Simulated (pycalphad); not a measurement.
## Phase fractions of Al-0.2Mg-15.27Cu (at.%)

CALPHAD calculation (pycalphad, COST 507 light-alloy database (1999)), 1 atm. The data set is of 1999 and partly superseded. Phase fractions are per mole of atoms. Diffusion is slow at the low end, where real alloys seldom reach equilibrium.

| T (K) | liquid | fcc | ALCU_THETA | SPHASE |
|---|---|---|---|---|
| 840 | 1.000 | - | - | - |
| 800 | - | 0.561 | 0.439 | - |
| 760 | - | 0.553 | 0.447 | - |
| 720 | - | 0.548 | 0.452 | - |
| 680 | - | 0.545 | 0.455 | - |
| 640 | - | 0.544 | 0.456 | - |
| 600 | - | 0.543 | 0.457 | - |
| 560 | - | 0.542 | 0.458 | - |
| 520 | - | 0.542 | 0.458 | trace |
| 480 | - | 0.541 | 0.456 | 0.003 |
| 440 | - | 0.541 | 0.454 | 0.005 |
| 400 | - | 0.540 | 0.453 | 0.007 |
| 360 | - | 0.540 | 0.453 | 0.007 |

Database names, with the compositions (at.%) that they take in these runs: ALCU_THETA: Al 67 Cu 32; SPHASE: Al 50 Mg 25 Cu 25.
